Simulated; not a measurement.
CH6SSiZn, SMILES [S]([Zn][SiH3])C.

Geometry optimised at ωB97X-D3(BJ)/def2-SVP. The structure was generated by enumeration; whether it is a known compound was not checked. One conformer was computed; it need not be the lowest.

Two levels are set side by side: PBE/def2-SVPD and CAM-B3LYP/def2-SVPD. Energy differences of separate SCF runs at the same geometry; the states with an electron removed or added have multiplicity 2 and 2. Differences are taken from unrounded values.

```json
[
 {"quantity": "vertical ionisation energy (eV)", "CAM-B3LYP": "8.75"},
 {"quantity": "vertical singlet–triplet gap (eV)", "CAM-B3LYP": "4.32"}
]
```

### Question
What does PBE give, and how far is it from CAM-B3LYP? (The exact figures need the calculation; the answer reports its results.)

### Answer

```json
[
 {"quantity": "vertical ionisation energy (eV)", "PBE": "8.62", "PBE minus CAM-B3LYP": "-0.13"},
 {"quantity": "vertical singlet–triplet gap (eV)", "PBE": "4.01", "PBE minus CAM-B3LYP": "-0.31"}
]
```
